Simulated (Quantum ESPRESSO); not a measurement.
```
Rb2ScTlBr6
1.0
    0.00000     5.84225     5.84225
    5.84225     0.00000     5.84225
    5.84225     5.84225     0.00000
Rb Sc Tl Br
2 1 1 6
Direct
  0.75000   0.75000   0.75000
  0.25000   0.25000   0.25000
  0.00000   0.00000   0.00000
  0.50000   0.50000   0.50000
  0.77215   0.22785   0.22785
  0.22785   0.77215   0.77215
  0.22785   0.77215   0.22785
  0.77215   0.22785   0.77215
  0.22785   0.22785   0.77215
  0.77215   0.77215   0.22785
```
The geometry is a computed Materials Project entry, not a measured one. It is Rb2ScTlBr6 in Fm-3m; whether this form has been observed was not checked. Stability against distortions was not tested. The run has no spin polarisation.

A lattice sum over point charges, one formal value an element (Rb +1, Sc +3, Tl +1, Br -1), with no Sternheimer factor, costs far less than a self-consistent run. Taken along the main axis of each site's self-consistent tensor, it gives:

| site | V along that axis, point charges (a.u.) |
|---|---|
| Br (atoms 5, 6, 7, 8, 9, 10) | 0.040 |

Problem. How do the values of PBE PAW (JTH datasets; density from pw.x of a modified build of Quantum ESPRESSO, gradients reconstructed from it by a script) compare?

Solution. 
```json
[
 {"site": "Br", "Vzz, PAW (a.u.)": "1.458", "PAW over point charges": "36"}
]
```
  Cores are frozen. Against all-electron runs on small test molecules, this scheme's |Vzz| missed by −5 % on Br.
